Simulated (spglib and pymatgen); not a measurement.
## Dy(CoGe)2: one structure

```
CELL_PARAMETERS angstrom
     -1.95940     1.95940     5.02435
      1.95940    -1.95940     5.02435
      1.95940     1.95940    -5.02435
ATOMIC_POSITIONS crystal
  Dy 0.00000 0.00000 0.00000
  Co 0.25000 0.75000 0.50000
  Co 0.75000 0.25000 0.50000
  Ge 0.62816 0.62816 0.00000
  Ge 0.37184 0.37184 0.00000
```

Question: Compute the reciprocal basis b1, b2, b3 (a_i·b_j = 2π δ_ij).

Answer: rows in 1/Å:
```
0.0000  1.6033  0.6253
1.6033  0.0000  0.6253
1.6033  1.6033  0.0000
```

Zone volume 3.215 Å⁻³.

Question: Reduce the Γ-centred 8×8×8 Monkhorst–Pack mesh by symmetry and time reversal: how many points are left?

Answer: 59 of 512.

Question: Give a standard band path and its points in this reciprocal basis.

Answer: This is not unique; one that fits is the path of Hinuma et al. (seekpath, lattice type tI2): Γ–X, X–P, P–N, N–Γ, Γ–M, M–S, S_0–Γ, X–R, G–M.

```csv
point,k1,k2,k3
Γ,0.0000,0.0000,0.0000
X,0.0000,0.0000,0.5000
P,0.2500,0.2500,0.2500
N,0.0000,0.5000,0.0000
M,0.5000,0.5000,-0.5000
S,0.2880,0.7120,-0.2880
S_0,-0.2880,0.2880,0.2880
R,-0.0760,0.0760,0.5000
G,0.5000,0.5000,-0.0760
```

Coordinates from mp-19771 of the Materials Project (computed, not measured). Analysis: spglib and pymatgen, 0.01 Å.
